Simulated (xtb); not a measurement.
pentachlorodisilane (HCl₅Si₂), singlet, at a GFN2-xTB geometry; xtb with GFN2-xTB.

xtb was given this input:
```
$ xtb mol.xyz --gfn 2 --ohess --json

# file mol.xyz
8

Cl     1.89046147    -1.95679434     0.61530951
Si     1.41286310    -0.23583106    -0.30689028
Cl     2.41863119     1.27150779     0.56293635
Si    -0.88879953     0.14194200    -0.21109408
Cl    -1.62786709     0.25563369     1.66827887
Cl    -1.34886418     1.87407233    -1.15443683
Cl    -1.87448790    -1.34741894    -1.16619750
H      1.87926045    -0.33456197    -1.68835575
```

### Question
Predict the main parts of the log of this xtb run.

### Answer

```
   ID    Z sym.   atoms
    1   17 Cl     1, 3, 5-7
    2   14 Si     2, 4
    3    1 H      8

           -------------------------------------------------
          |                Calculation Setup                |
           -------------------------------------------------

           -------------------------------------------------
          |                 G F N 2 - x T B                 |
           -------------------------------------------------

          ...................................................
          :                      SETUP                      :
          :.................................................:
          :  # basis functions                  71          :
          :  # atomic orbitals                  64          :
          :  # shells                           22          :
          :  # electrons                        44          :
          :  max. iterations                   250          :
          :  Hamiltonian                  GFN2-xTB          :
          :  restarted?                      false          :
          :  GBSA solvation                  false          :
          :  PC potential                    false          :
          :  electronic temp.          300.0000000     K    :
          :  accuracy                    1.0000000          :
          :  -> integral cutoff          0.2500000E+02      :
          :  -> integral neglect         0.1000000E-07      :
          :  -> SCF convergence          0.1000000E-05 Eh   :
          :  -> wf. convergence          0.1000000E-03 e    :
          :  Broyden damping             0.4000000          :
          :  net charge                          0          :
          :  unpaired electrons                  0          :
          ...................................................

 iter      E             dE          RMSdq      gap      omega  full diag
   1    -26.8282579 -0.268283E+02  0.773E+00    5.13       0.0  T
   2    -26.9466802 -0.118422E+00  0.499E+00    4.28       1.0  T
   3    -26.9786202 -0.319400E-01  0.253E+00    4.65       1.0  T
   4    -26.9692915  0.932868E-02  0.197E+00    4.50       1.0  T
   5    -26.9795650 -0.102735E-01  0.131E+00    4.55       1.0  T
   6    -26.9823174 -0.275235E-02  0.708E-01    4.67       1.0  T
   7    -26.9843264 -0.200906E-02  0.135E-01    4.61       1.0  T
   8    -26.9843393 -0.128715E-04  0.830E-02    4.61       1.0  T
   9    -26.9843486 -0.931540E-05  0.477E-02    4.61       1.0  T
  10    -26.9843528 -0.423266E-05  0.333E-02    4.61       1.1  T
  11    -26.9843567 -0.391277E-05  0.115E-02    4.61       3.1  T
  12    -26.9843569 -0.141791E-06  0.828E-03    4.61       4.3  T
  13    -26.9843571 -0.234742E-06  0.288E-03    4.61      12.3  T
  14    -26.9843571 -0.601307E-08  0.196E-03    4.61      18.0  T
  15    -26.9843571 -0.142873E-07  0.493E-04    4.61      71.8  T
  16    -26.9843571 -0.825935E-09  0.237E-04    4.61     149.1  T

   *** convergence criteria satisfied after 16 iterations ***

         :::::::::::::::::::::::::::::::::::::::::::::::::::::
         ::                     SUMMARY                     ::
         :::::::::::::::::::::::::::::::::::::::::::::::::::::
         :: total energy             -26.934855551210 Eh    ::
         :: gradient norm              0.000013111782 Eh/a0 ::
         :: HOMO-LUMO gap              4.611638528889 eV    ::
         ::.................................................::
         :: SCC energy               -26.984322817264 Eh    ::
         :: -> isotropic ES            0.044675546977 Eh    ::
         :: -> anisotropic ES         -0.000276630918 Eh    ::
         :: -> anisotropic XC         -0.000386790764 Eh    ::
         :: -> dispersion             -0.012398380588 Eh    ::
         :: repulsion energy           0.049467266054 Eh    ::
         :: add. restraining           0.000000000000 Eh    ::
         :: total charge              -0.000000000000 e     ::
[...]
 * total energy  :   -26.9348556 Eh     change       -0.2455387E-09 Eh
   *** GEOMETRY OPTIMIZATION CONVERGED AFTER 1 ITERATIONS ***
         :: total energy             -26.934855551487 Eh    ::
[...]
 writing <g98.out> molden fake output.
 recommended (thermochemical) frequency scaling factor: 1.0
           -------------------------------------------------
          |             Thermodynamic Functions             |
           -------------------------------------------------

cs  symmetry found (for desy threshold:  0.10E+00) used in thermo

          ...................................................
          :                      SETUP                      :
          :.................................................:
          :  # frequencies                          18      :
          :  # imaginary freq.                       0      :
          :  linear?                             false      :
          :  only rotor calc.                    false      :
          :  symmetry                               cs      :
          :  rotational number                       1      :
          :  scaling factor                  1.0000000      :
          :  rotor cutoff                   50.0000000 cm⁻¹ :
          :  imag. cutoff                  -20.0000000 cm⁻¹ :
          :.................................................:

    mode    ω/cm⁻¹     T·S(HO)/kcal·mol⁻¹    T·S(FR)/kcal·mol⁻¹   T·S(vib)
   ------------------------------------------------------------------------
       1     10.23    -2.37520 (  0.17%)    -1.52613 ( 99.83%)    -1.52761
       2     56.38    -1.36556 ( 61.78%)    -1.02088 ( 38.22%)    -1.23383
       3     65.86    -1.27414 ( 75.06%)    -0.97486 ( 24.94%)    -1.19950
       4    106.12    -0.99542 ( 95.30%)    -0.83356 (  4.70%)    -0.98782
       5    107.05    -0.99037 ( 95.46%)    -0.83098 (  4.54%)    -0.98313
       6    139.30    -0.83882 ( 98.37%)    -0.75297 (  1.63%)    -0.83742
       7    157.68    -0.76847 ( 99.00%)    -0.71627 (  1.00%)    -0.76795
       8    170.03    -0.72603 ( 99.26%)    -0.69392 (  0.74%)    -0.72579
       9    203.99    -0.62517 ( 99.64%)    -0.64000 (  0.36%)    -0.62522
   ------------------------------------------------------------------------

   temp. (K)  partition function   enthalpy   heat capacity  entropy
                                   cal/mol     cal/K/mol   cal/K/mol   J/K/mol
 298.15  VIB  0.489E+05             5181.820     25.447     35.246
         ROT  0.187E+07              888.752      2.981     31.678
         INT  0.914E+11             6070.572     28.428     66.925
         TR   0.347E+28             1481.254      4.968     42.239
         TOT                        7551.8261    33.3963   109.1633   456.7392

       T/K    H(0)-H(T)+PV         H(T)/Eh          T*S/Eh         G(T)/Eh
   ------------------------------------------------------------------------
    298.15    0.120346E-01    0.287285E-01    0.518670E-01   -0.231385E-01
   ------------------------------------------------------------------------

         :::::::::::::::::::::::::::::::::::::::::::::::::::::
         ::                  THERMODYNAMIC                  ::
         :::::::::::::::::::::::::::::::::::::::::::::::::::::
         :: total free energy         -26.957994010257 Eh   ::
         ::.................................................::
         :: total energy              -26.934855551517 Eh   ::
         :: zero point energy           0.016693940419 Eh   ::
         :: G(RRHO) w/o ZPVE           -0.039832399158 Eh   ::
         :: G(RRHO) contrib.           -0.023138458739 Eh   ::
         :::::::::::::::::::::::::::::::::::::::::::::::::::::

optimized geometry written to: xtbopt.xyz

           -------------------------------------------------
          | TOTAL ENERGY              -26.934855551517 Eh   |
          | TOTAL ENTHALPY            -26.906127010205 Eh   |
          | TOTAL FREE ENERGY         -26.957994010257 Eh   |
          | GRADIENT NORM               0.000012275791 Eh/α |
          | HOMO-LUMO GAP               4.611640007132 eV   |
           -------------------------------------------------

normal termination of xtb
```
